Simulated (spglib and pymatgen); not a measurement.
Simulated powder pattern, Cu Kα1, λ = 1.54056 Å (kinematic, ideal powder, no thermal factors, no anomalous dispersion; the 14 strongest lines at most, above 1 %, up to 2θ = 90°):

```csv
2θ (°),I/Imax (%)
23.33,16
25.21,24
26.22,9.6
28.95,100
29.00,49
39.57,38
40.89,18
41.90,18
43.24,32
47.01,7.4
47.72,9.6
51.76,18
53.96,7.9
59.98,10
```

Task: Pick the candidate that matches the pattern.
A. HfTl2PbSe4, C2/c (No. 15), a = 16.1373 Å, b = 8.5949 Å, c = 7.1119 Å, α = γ = 90.00°, β = 109.04°
B. ZrTl2PbSe4, C2/c (No. 15), a = 16.0999 Å, b = 8.6172 Å, c = 7.1764 Å, α = γ = 90.00°, β = 108.86°
C. ZrTlCuSe3, Cmcm (No. 63), a = 3.8719 Å, b = 14.7024 Å, c = 10.1796 Å, α = β = γ = 90.00°
D. ZrTl2PbS4, C2/c (No. 15), a = 15.5498 Å, b = 8.2733 Å, c = 6.8276 Å, α = γ = 90.00°, β = 108.96°

Result: B, ZrTl2PbSe4, C2/c (No. 15), a = 16.0999 Å, b = 8.6172 Å, c = 7.1764 Å, α = γ = 90.00°, β = 108.86°

Other candidates: HfTl2PbSe4, DFT-relaxed, Materials Project mp-1189341; ZrTl2PbS4, DFT-relaxed, Materials Project mp-1188093; ZrTlCuSe3, DFT-relaxed, Materials Project mp-7050.

Coordinates from mp-1189464 of the Materials Project (computed, not measured). Analysis: spglib and pymatgen, 0.01 Å.
